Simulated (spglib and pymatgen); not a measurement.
Total pair distribution g(r) of the ideal crystal, all pairs weighted alike, broadened by a Gaussian of σ = 0.08 Å:

| r (Å) | g(r) |
|---|---|
| 1.8 | 0.00 |
| 1.9 | 0.01 |
| 2.0 | 0.32 |
| 2.1 | 1.80 |
| 2.2 | 2.47 |
| 2.3 | 1.77 |
| 2.4 | 1.17 |
| 2.5 | 0.23 |
| 2.6 | 0.01 |
| 2.7 | 0.00 |
| 2.8 | 0.00 |
| 2.9 | 0.00 |
| 3.0 | 0.00 |
| 3.1 | 0.01 |
| 3.2 | 0.09 |
| 3.3 | 0.32 |
| 3.4 | 0.28 |
| 3.5 | 0.51 |
| 3.6 | 2.16 |
| 3.7 | 3.84 |
| 3.8 | 3.96 |
| 3.9 | 2.58 |
| 4.0 | 1.03 |
| 4.1 | 0.50 |
| 4.2 | 0.52 |
| 4.3 | 1.29 |
| 4.4 | 1.18 |
| 4.5 | 0.68 |
| 4.6 | 0.96 |
| 4.7 | 0.81 |
| 4.8 | 0.57 |
| 4.9 | 0.80 |
| 5.0 | 0.74 |
| 5.1 | 0.54 |
| 5.2 | 0.72 |
| 5.3 | 0.66 |
| 5.4 | 0.38 |
| 5.5 | 0.57 |
| 5.6 | 1.23 |
| 5.7 | 1.62 |
| 5.8 | 1.36 |
| 5.9 | 0.70 |
| 6.0 | 0.75 |

Q: To which candidate does the pair distribution belong?
(A) SnPSe3, P2₁/c (No. 14), a = 6.9595 Å, b = 7.8951 Å, c = 11.9939 Å, α = γ = 90.00°, β = 124.34°
(B) SrPSe3, P2₁/c (No. 14), a = 7.0690 Å, b = 7.8616 Å, c = 11.9791 Å, α = γ = 90.00°, β = 124.55°
(C) Cs4P2Se9, C2/c (No. 15), a = 10.2328 Å, b = 10.8039 Å, c = 19.8780 Å, α = γ = 90.00°, β = 93.90°
(D) CsTaSe3, Pnma (No. 62), a = 6.2069 Å, b = 7.6898 Å, c = 13.3328 Å, α = β = γ = 90.00°

A: C, Cs4P2Se9, C2/c (No. 15), a = 10.2328 Å, b = 10.8039 Å, c = 19.8780 Å, α = γ = 90.00°, β = 93.90°

Other candidates: SrPSe3, DFT-relaxed, Materials Project mp-7198; SnPSe3, DFT-relaxed, Materials Project mp-5706; CsTaSe3, DFT-relaxed, Materials Project mp-685607.

Structure: Materials Project mp-569193, relaxed with DFT. By spglib and pymatgen, symprec 0.01 Å.
